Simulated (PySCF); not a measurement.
Gas-phase reaction: H3SiSiCl3 + 3 C2H6 → 2 SiH + 4 CH4 + CH3CCl3

Energies from PySCF, thermal terms from the rigid-rotor harmonic-oscillator model, ideal gas at 1 bar. † marks an energy on the PBE0/def2-TZVP geometry and frequencies; other levels use their own. 6-31G* has spherical d functions here. Open shells (unrestricted): SiH (multiplicity 2); the rest are closed-shell singlets. Spin-orbit splitting is ignored; it lowers the true energy and changes the entropy of SiH. H3SiSiCl3: computed as isolated molecules; such fragments, hydroxides, amides, oligomers or adducts are transient or little studied in the gas.

PBE0/def2-TZVP gives ΔH°(298 K) = 1014 kJ.

Task: What do r2SCAN/def2-TZVP†, HF/6-31G*, LDA/def2-TZVP† give?

Result: r2SCAN/def2-TZVP†: 1028 kJ; HF/6-31G*: 888 kJ; LDA/def2-TZVP†: 1087 kJ. For scale, ΔH°(298 K) is 1014 kJ at this level, 1008 kJ at ωB97M-V/def2-TZVP†, and runs from 888 to 1087 kJ over the 19 levels computed († marks an energy on the PBE0/def2-TZVP geometry).
